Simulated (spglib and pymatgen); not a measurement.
# Mn(NbS$_{2}$)$_{3}$ in P6₃22

Space group P6₃22 (No. 182); a = 5.843 Å, b = 5.843 Å, c = 12.565 Å, α = 90.00°, β = 90.00°, γ = 120.00°

```
atom  site  symmetry       x       y       z
----  ----  --------  ------  ------  ------
Mn      2c       3.2  0.3333  0.6667  0.2500
Nb      4f       3..  0.6667  0.3333  0.0012
Nb      2a       32.  0.0000  0.0000  0.0000
S      12i         1  0.3329  0.0019  0.3755
```

### Question
Do the factor-group analysis of the Γ-point phonons.

### Answer
Point group 622, 20 atoms in the primitive cell, 60 modes. Γ = 4A1 + 6A2 + 5B1 + 5B2 + 10E1 + 10E2. Acoustic: A2 + E1. IR active: 5A2 + 9E1. Raman active: 4A1 + 9E1 + 10E2. Silent: 5B1 + 5B2. (Labels as in phonopy's character tables, standard setting.)

The structure is the DFT-relaxed one (GGA, GGA+U or r2SCAN) of Materials Project entry mp-10199. Worked out with spglib and pymatgen to 0.01 Å.
